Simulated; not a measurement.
Worked example: self-consistent single point of MoS₂ (P1, 3 atoms in the cell) in the unnamed code.

Method: HSE06, PAW files made with PBE (plane waves; the unnamed code).

```
CELL_PARAMETERS angstrom
      1.59215     0.91923     6.48210
     -1.59215     0.91923     6.48210
      0.00000    -1.83846     6.48210
ATOMIC_POSITIONS crystal
  Mo 0.98925 0.00590 0.00312
  S  0.42363 0.40411 0.41088
  S  0.25313 0.25601 0.25202
```

Reference input (self-consistent single point, DFT, PBE0, plane waves, PAW files made with PBE): basis.ecutwfc = 420 eV; kpoints.mp_grid.grid = 5 5 5; hamiltonian.xc = pbe0; hamiltonian.pseudopotentials = {kind: paw} (the program's default PAW files); scf.occupations.method = fixed. This run's input differs from it in these lines:

Input for the unnamed code:
```diff
@@ -16,3 +16,3 @@
 hamiltonian:
-  xc: pbe0
+  xc: hse06
   pseudopotentials:
```

Output (repeated stretches shortened):

```
   [... inner SCF lines left out ...]
SCF 1 stopped early in 8 iterations: F = -6762.811361 eV  dr2 = 1.67e-6
Functional: x = pbe(κ = 0.804, μ = 0.2195149727645171) + 0.25 (exact − pbe) at short range (hse, ω = 0.20786987370883472 Å⁻¹), c = pbe(β = 0.06672455060314922); HSE06 as pw.x's `hse` composes it (authors' and Libxc's form: `xc: wpbeh`)
Exchange kernel: α = 0.2500, screened, ω = 0.2079 Å⁻¹, Wigner–Seitz truncation, v(0) = 1035.5015 eV·Å³, q-mesh 5×5×5, nearest image of the exchange supercell L = 15.92 Å, pair-density grid 18×18×30, without the augmentation charges, whose exchange [...]
SCF 2 stopped early in 9 iterations: F = -6765.821548 eV  dr2 = 3.26e-7
hybrid outer 1: dexx = +8.939e-3 eV, tail = 1.10e-5 eV
Exchange kernel: α = 0.2500, screened, ω = 0.2079 Å⁻¹, Wigner–Seitz truncation, v(0) = 1035.5015 eV·Å³, q-mesh 5×5×5, nearest image of the exchange supercell L = 15.92 Å, pair-density grid 18×18×30, without the augmentation charges, whose exchange [...]
SCF 3 converged in 4 iterations: F = -6765.821474 eV  dr2 = 6.02e-10
hybrid outer 2: dexx = +1.857e-7 eV, tail = 6.14e-9 eV, Δε = 1.36e-3 eV (about 3.13e-5 eV left of the loop's levels), ΔF = 2.78e-3 eV/Å (tail 4.98e-4)
hybrid SCF converged: 2 outer / 13 inner (+8 warm-up), last move |dexx| = 1.86e-7 eV, tail = 6.14e-9 eV
Stability not checked (fock_operator)
Free energy (F): -6765.821474 eV
Frozen-core exchange: fock
Internal energy: -6765.821474 eV  (E = F + TS)
E sigma→0 (E₀):  -6765.821474 eV
Fermi energy:    9.400672 eV
--- Forces (eV/Å), atoms counted from 1 ---
  atom   1  Mo     0.84446807     0.33480278     0.30581176
  atom   2  S     -0.59373389    -0.17830940    -0.37857301
  atom   3  S     -0.25073564    -0.15649284     0.07275090
--- Stress (GPa, compression-positive) ---
       -3.071909       0.590478      -1.492858
        0.590478      -3.524064      -0.104720
       -1.492858      -0.104720      -1.149553
  P = ⅓ Tr σ = -2.5818 GPa (-25.818 kbar)
  The stress holds the Pulay correction. Without it, at fixed plane waves, as pw.x and ABINIT print it: P = -2.6255 GPa
```

The run converged, with 21 iterations in all over 3 SCF loops. Against the reference run the pressure moves little (-2.65 to -2.58 GPa), the largest force hardly changes (0.967 to 0.959 eV/Å) and the gap on the mesh goes from 2.477 to 1.798 eV.

The starting cell comes from a database of computed structures (which also holds hypothetical and non-ambient phases and stackings), without a prior relaxation at this level. Its atoms were displaced at random from the sites of space group no. 160. The unnamed code's pressure includes its estimate of the finite-basis (Pulay) stress.

Cost on one core of a shared machine: roughly 70 s.
